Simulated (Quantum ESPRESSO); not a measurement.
**Habitual settings against a tight run: InAsF6 (P1, 8 atoms in the cell)**

Self-consistent single point.

```
InAsF6
1.0
    3.81934     2.20510     2.61994
   -3.81934     2.20510     2.61994
    0.00000    -4.41019     2.61994
In As F
1 1 6
Cartesian
  0.01118  -0.00137   0.03844
  0.01679   0.00643   3.96464
 -1.08119   0.92650   2.87167
  1.04028  -0.93899   4.97463
 -0.26352  -1.39546   2.89313
  0.28812   1.41360   4.96515
  1.36400   0.46095   2.85619
 -1.37566  -0.47165   4.94548
```

Level of theory: PBEsol, GBRV 1.5 ultrasoft (PBESOL) pseudopotentials (plane waves; Quantum ESPRESSO).

Base settings: ecutwfc = 40 Ry; ecutrho = 200 Ry; occupations = fixed; potentials = {In: in_pbesol_v1.4.uspp.F.UPF, As: as_pbesol_v1.uspp.F.UPF, F: f_pbesol_v1.4.uspp.F.UPF}; K_POINTS = automatic 4 4 4 0 0 0; nbnd = 38; conv_thr = 1e-10 Ry.

Tight run (finer mesh or higher cutoff; not a proven limit): ecutwfc: 40 Ry → 56 Ry; ecutrho: 200 Ry → 280 Ry; conv_thr: 1e-10 Ry → 7.3e-11 Ry; K_POINTS: automatic 4 4 4 0 0 0 → automatic 6 6 6 0 0 0. It gave top of the valence band (on the code's own zero) 1.17 eV; gap on the k-point mesh 3.49 eV; pressure -0.07 GPa; largest force (vector length) 2.250 eV/Å.

Quick runs, as changes from the base:
- A: the base itself
- B: ecutwfc: 40 Ry → 32 Ry; ecutrho: 200 Ry → 160 Ry; pseudopotentials: {In: in_pbesol_v1.4.uspp.F.UPF, As: as_pbesol_v1.uspp.F.UPF, F: f_pbesol_v1.4.uspp.F.UPF} → {In: in_lda_v1.4.uspp.F.UPF, As: as_lda_v1.uspp.F.UPF, F: f_lda_v1.4.uspp.F.UPF}; K_POINTS: automatic 4 4 4 0 0 0 → automatic 2 2 2 0 0 0 [LDA (PZ)]
- C: ecutwfc: 40 Ry → 20 Ry; ecutrho: 200 Ry → 100 Ry
- D: ecutwfc: 40 Ry → 20 Ry; ecutrho: 200 Ry → 100 Ry; conv_thr: 1e-10 Ry → 7.3e-06 Ry; pseudopotentials: {In: in_pbesol_v1.4.uspp.F.UPF, As: as_pbesol_v1.uspp.F.UPF, F: f_pbesol_v1.4.uspp.F.UPF} → {In: in_lda_v1.4.uspp.F.UPF, As: as_lda_v1.uspp.F.UPF, F: f_lda_v1.4.uspp.F.UPF}; K_POINTS: automatic 4 4 4 0 0 0 → automatic 2 2 2 1 1 1 [LDA (PZ)]

Dashes: energy of B, D, another energy zero.

Gaps are read on each run's own mesh, which may miss the band edges.

† marks runs with another functional, U, potentials or spin treatment: their distance from the tight run is not a convergence error alone.

The count of work is k-points × plane waves × bands × iterations; it is no time. 

The starting cell comes from a database of computed structures (which also holds hypothetical and non-ambient phases and stackings), without a prior relaxation at this level. Its atoms were displaced at random from the sites of space group no. 148. In the base run, forces exceed 1 eV/Å.

```tsv
run	energy less tight (meV/atom)	pressure less tight (GPa)	largest miss in a force vector (eV/Å)	gap on the mesh less tight (eV)	count of work / tight
A	11.7	-0.43	0.025	-0.004	0.19
B†	–	-9.69	0.253	-0.045	0.031
C	4687.0	-178.76	0.529	0.091	0.063
D†	–	-183.72	0.280	0.562	0.0044
```

Among the runs at the tight run's level, the energy misses run from 11.7 to 4687.0 meV/atom.

Left out of this page: 2 runs of the series outside the window shown, repeating another row's setting, or not comparable.
